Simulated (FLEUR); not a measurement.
Input and output of a self-consistent single point for Mg₂Ge (Fm-3m, 3 atoms in the cell) (FLEUR).

Method: FLEUR with PBE, all-electron FLAPW (FLEUR), scalar-relativistic valence with spin-orbit coupling in second variation.

```xyz
3
Lattice="0.0000 3.1950 3.1950 3.1950 0.0000 3.1950 3.1950 3.1950 0.0000" Properties=species:S:1:pos:R:3 pbc="T T T"
Mg     1.5975     1.5975     1.5975
Mg     4.7925     4.7925     4.7925
Ge     0.0000     0.0000     0.0000
```

Reference input (self-consistent single point, DFT, PBE, all-electron FLAPW (FLEUR), scalar-relativistic valence): Kmax = 4.3 1/bohr; GmaxXC = 17.2 1/bohr; xcFunctional = pbe; jspins = 1; l_soc = F; mode = hist; fermiSmearingEnergy = 0.00073499 Htr; mesh (inpgen div1-3) = 7 7 7; inpgen gamma flag = false; Gmax = 17.2 1/bohr; numbands = 0; maxIterBroyd = 15. This run's input differs from it in these lines:

```diff
@@ -16,2 +16,3 @@
 &kpt div1=7 div2=7 div3=7 /
+&soc 0.0 0.0 /
 &end /
@@ -29,5 +30,5 @@
       <magnetism jspins="1"/>
-      <soc l_soc="F" theta="0.0" phi="0.0" spav="F"/>
+      <soc l_soc="T" theta="0.0" phi="0.0" spav="F"/>
       <expertModes spex="0" secvar="F"/>
-      <geometryOptimization l_f="T" forcealpha="1.0" forcemix="BFGS" epsdisp="0.00001" epsforce="0.00001"/>
+      <geometryOptimization l_f="F" forcealpha="1.0" forcemix="BFGS" epsdisp="0.00001" epsforce="0.00001"/>
       <ldaU l_linMix="F" mixParam="0.05" spinf="1.0"/>
```

The program printed (abridged):

```
 Iteration:     1   Distance:       5.29105979 me/bohr^3
 Iteration:     2   Distance:       4.89415007 me/bohr^3
 Iteration:     3   Distance:       2.06288547 me/bohr^3
 Iteration:     4   Distance:       1.12555397 me/bohr^3
 Iteration:     5   Distance:       1.14583905 me/bohr^3
   [... 10 lines left out ...]
 Iteration:    16   Distance:       0.00002151 me/bohr^3
 Iteration:    17   Distance:       0.00002144 me/bohr^3
 Iteration:    18   Distance:       0.00001382 me/bohr^3
 Iteration:    19   Distance:       0.00000949 me/bohr^3
 Run finished successfully
 Stop message:
   all done

[file out, last iteration]
             iter=     19
[...]
          total density-effective poten   -3.9636640430E+03
          total charge density-energy d   -1.1270843317E+02
 Updated energy parameters for spin:           1
[...]
 fermi energy and band-weighting factors:
   [... 11 lines left out ...]

[...]
FERMIE:
          first approx. to ef    (T=0)  :   0.183583 htr   (energy of the highest occ. eigenvalue)
          number of occ. states  (T=0)  :       1768
          first approx. to seigv (T=0)  : -67.538541 htr
          sum of weights of occ. states :  34.000000
          sum of semicore charge        :   0.000000 e
FERHIS:  Fermi-Energy by histogram:
          bandgap                     :   0.008825 htr
   [... lines left out ...]
          charge neutrality (T=0)     :   0.000000    (zero if the highest occ. eigenvalue is "entirely" occupied)
     EF_NEWTON:  Adjust Fermi-Energy by Newton-Method.
 Direct bandgap for spin            1 :    3.5851252120931071E-002  Htr
 ---->    free energy=                     -2499.7958557511 htr
   [... lines left out ...]
 TOTAL FORCE FOR ATOM TYPE=  2  X=  0.000   Y=  0.000   Z=  0.000
                       FX_TOT= 0.000000 FY_TOT= 0.000000 FZ_TOT= 0.000000
No new postions, force convergence required= 0.00001; max force distance= 0.00000
---->    distance of charge densities for spin  1                 it=   19:     0.000009 me/bohr**3
GENERALIZED ANDERSON MIXING: alpha=   0.05000 History-length=4
     ******* it= 19  is completed********
```

The run converged in 19 iterations. Against the reference run the gap on the mesh goes from 0.304 to 0.240 eV.

The starting cell has typed, rounded lattice constants, without a prior relaxation at this level. Values depend on the basis (sphere radii, cutoffs, local orbitals), which need not be converged.

Cost on one core of a shared machine: roughly 5 min.
